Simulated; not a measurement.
Worked example: self-consistent single point of BAs (F-43m, 2 atoms in the cell) in the unnamed code.

Level of theory: HSE06, PAW files made with PBE (plane waves; the unnamed code).

```xyz
2
Lattice="0.0000 2.4325 2.4325 2.4325 0.0000 2.4325 2.4325 2.4325 0.0000" Properties=species:S:1:pos:R:3 pbc="T T T"
B      1.2163     1.2163     1.2163
As     0.0000     0.0000     0.0000
```

Reference input (self-consistent single point, DFT, HSE06, plane waves, PAW files made with PBE): basis.ecutwfc = 30.9 Ry; kpoints.mp_grid.grid = 9 9 9; hamiltonian.xc = hse06; hamiltonian.pseudopotentials = {kind: paw} (the program's default PAW files); scf.occupations.method = gaussian; scf.occupations.width = 0.0015 Ry. This run's input differs from it in these lines:

Input for the unnamed code:
```diff
@@ -13,3 +13,3 @@
   mp_grid:
-    grid: [9, 9, 9]
+    grid: [5, 5, 5]
 hamiltonian:
```

The program printed (abridged):

```
   [... inner SCF lines left out ...]
SCF 1 stopped early in 5 iterations: F = -5012.043628 eV  dr2 = 7.51e-5
Functional: x = pbe(κ = 0.804, μ = 0.2195149727645171) + 0.25 (exact − pbe) at short range (hse, ω = 0.20786987370883472 Å⁻¹), c = pbe(β = 0.06672455060314922); HSE06 as pw.x's `hse` composes it (authors' and Libxc's form: `xc: wpbeh`)
Exchange kernel: α = 0.2500, screened, ω = 0.2079 Å⁻¹, Wigner–Seitz truncation, v(0) = 1035.3111 eV·Å³, q-mesh 5×5×5, nearest image of the exchange supercell L = 17.20 Å, pair-density grid 15×15×15, without the augmentation charges, whose exchange [...]
SCF 2 stopped early in 5 iterations: F = -5013.411252 eV  dr2 = 1.00e-6
hybrid outer 1: dexx = +4.609e-3 eV, tail = 4.48e-5 eV
Exchange kernel: α = 0.2500, screened, ω = 0.2079 Å⁻¹, Wigner–Seitz truncation, v(0) = 1035.3111 eV·Å³, q-mesh 5×5×5, nearest image of the exchange supercell L = 17.20 Å, pair-density grid 15×15×15, without the augmentation charges, whose exchange [...]
SCF 3 converged in 4 iterations: F = -5013.411536 eV  dr2 = 1.56e-9
hybrid outer 2: dexx = +1.111e-6 eV, tail = 2.45e-8 eV, Δε = 3.19e-3 eV (about 1.09e-4 eV left of the loop's levels)
hybrid SCF converged: 2 outer / 9 inner (+5 warm-up), last move |dexx| = 1.11e-6 eV, tail = 2.45e-8 eV
Stability not checked (fock_operator)
Free energy (F): -5013.411536 eV
Frozen-core exchange: fock
Internal energy: -5013.411536 eV  (E = F + TS)
E sigma→0 (E₀):  -5013.411536 eV
Fermi energy:    10.435588 eV
--- Forces (eV/Å), atoms counted from 1 ---
  atom   1  B     -0.00000000     0.00000000    -0.00000000
  atom   2  As    -0.00000000     0.00000000    -0.00000000
--- Stress (GPa, compression-positive) ---
       -7.445653      -0.000000      -0.000000
       -0.000000      -7.445653       0.000000
       -0.000000       0.000000      -7.445653
  P = ⅓ Tr σ = -7.4457 GPa (-74.457 kbar)
  The stress holds the Pulay correction. Without it, at fixed plane waves, as pw.x and ABINIT print it: P = -7.5155 GPa
```

The run converged, with 14 iterations in all over 3 SCF loops. Against the reference run the free energy rises by 24.6 meV/atom, the pressure goes from -7.58 to -7.45 GPa and the gap on the mesh goes from 1.931 to 1.892 eV.

The starting cell comes from a database of computed structures (which also holds hypothetical and non-ambient phases and stackings), without a prior relaxation at this level. Its lattice was rescaled by a random factor within 2.5 % of one. With a pressure of about -7 GPa the cell is away from its equilibrium volume at this level. The unnamed code's pressure includes its estimate of the finite-basis (Pulay) stress.
